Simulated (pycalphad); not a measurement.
All values are pycalphad results on the COST 507 light-alloy database (1999) (1 atm), not direct measurements. The database dates from 1999; later assessments differ in places, in temperatures and in the compounds included. Amounts are mole fractions of atoms.

Task: Give the equilibrium state of Sn-21.54Al (at.%) at 510 K.

Result: liquid, fraction 0.802, with 2.2 Al at.%; fcc, fraction 0.198, with >99.99 Al at.%.

Task: Give the equilibrium state of Sn-21.54Al (at.%) at 340 K.

Result: bct (Sn), fraction 0.785, with 0.06 Al at.%; fcc, fraction 0.215, with >99.99 Al at.%.
